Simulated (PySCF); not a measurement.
Gas-phase reaction: (CH3)3SiF + SiHF3 = 2 SiH2F2 + C3H6 (cyclic)

Energies from PySCF, thermal terms from the rigid-rotor harmonic-oscillator model, ideal gas at 1 bar. † marks an energy on the PBE0/def2-TZVP geometry and frequencies. All species are closed-shell singlets. B3LYP is the form with VWN-RPA correlation.

B3LYP/def2-TZVP† gives ΔH°(298 K) = 252 kJ.

What do PBE/def2-TZVP†, ωB97X-V/def2-TZVP†, PBE0/def2-SVP† give?

PBE/def2-TZVP†: 259 kJ; ωB97X-V/def2-TZVP†: 265 kJ; PBE0/def2-SVP†: 261 kJ. For scale, ΔH°(298 K) is 252 kJ at this level, 275 kJ at ωB97M-V/def2-TZVP†, and runs from -9 to 289 kJ over the 18 levels computed.
